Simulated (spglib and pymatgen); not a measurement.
Ho6InCo2 structure problem

Given:

```xyz
18
Lattice="-4.6990 4.7861 4.9439 4.6990 -4.7861 4.9439 4.6990 4.7861 -4.9439" Properties=species:S:1:pos:R:3 pbc="T T T"
Ho     2.8217     4.7861    -1.8220
Ho     1.8772     0.0000     6.7659
Ho     1.8772     0.0000     3.1219
Ho     2.8217     4.7861     1.8220
Ho     7.4224     1.7850     0.0000
Ho    -2.7234     3.0011     4.9439
Ho     2.7234     3.0011     4.9439
Ho     1.9755     1.7850     0.0000
Ho     4.6990     2.0418     2.2611
Ho     0.0000     2.7442     2.6828
Ho     4.6990    -2.0418     2.2611
Ho     0.0000     6.8279     2.6828
In     0.0000     4.7861     0.0000
In     4.6990     0.0000     0.0000
Co     0.0000     0.0000     1.0881
Co     0.0000     0.0000     8.7997
Co     4.6990     3.6638     0.0000
Co     0.0000     1.1222     4.9439
```

### Question
What is the symmetry of this crystal? Give space group, standard cell and sites.

### Answer
Orthorhombic, point group mmm, Pearson symbol oI36; the primitive cell holds 18 atoms. Sites, in one of the equivalent choices of origin:

Space group Immm (No. 71); a = 9.3979 Å, b = 9.5722 Å, c = 9.8878 Å, α = 90.00°, β = 90.00°, γ = 90.00°

| atom | site | symmetry | x | y | z |
|---|---|---|---|---|---|
| Ho | 8m | .m. | 0.1997 | 0.0000 | 0.3157 |
| Ho | 8n | ..m | 0.2102 | 0.1865 | 0.0000 |
| Ho | 8l | m.. | 0.0000 | 0.2867 | 0.2713 |
| In | 2d | mmm | 0.0000 | 0.5000 | 0.0000 |
| In | 2b | mmm | 0.5000 | 0.0000 | 0.0000 |
| Co | 4i | mm2 | 0.0000 | 0.0000 | 0.1100 |
| Co | 4h | m2m | 0.0000 | 0.1172 | 0.5000 |

The structure is the DFT-relaxed one (GGA, GGA+U or r2SCAN) of Materials Project entry mp-1212180. Analysis: spglib and pymatgen, 0.01 Å.
